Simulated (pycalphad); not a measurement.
# Phase fractions of Al-2.5Ti (at.%)

CALPHAD calculation (pycalphad, COST 507 light-alloy database (1999)), 1 atm. The data set is of 1999 and partly superseded. Amounts are mole fractions of atoms. Kinetics are ignored, which matters at the lower temperatures.

| T (K) | LIQUID | AL3M_D022 | FCC_A1 |
|---|---|---|---|
| 1350 | 1.000 | - | - |
| 1300 | 0.976 | 0.024 | - |
| 1250 | 0.951 | 0.049 | - |
| 1200 | 0.934 | 0.066 | - |
| 1150 | 0.923 | 0.077 | - |
| 1100 | 0.914 | 0.086 | - |
| 1050 | 0.909 | 0.091 | - |
| 1000 | 0.905 | 0.095 | - |
| 950 | 0.903 | 0.097 | - |
| 900 | - | 0.078 | 0.922 |
| 850 | - | 0.084 | 0.916 |
| 800 | - | 0.088 | 0.912 |
| 750 | - | 0.092 | 0.908 |
| 700 | - | 0.095 | 0.905 |
| 650 | - | 0.097 | 0.903 |
| 600 | - | 0.098 | 0.902 |
| 550 | - | 0.099 | 0.901 |
| 500 | - | 0.100 | 0.900 |

Database names, with the compositions (at.%) that they take in these runs: AL3M_D022: Al 75 Ti 25. FCC_A1 is fcc.
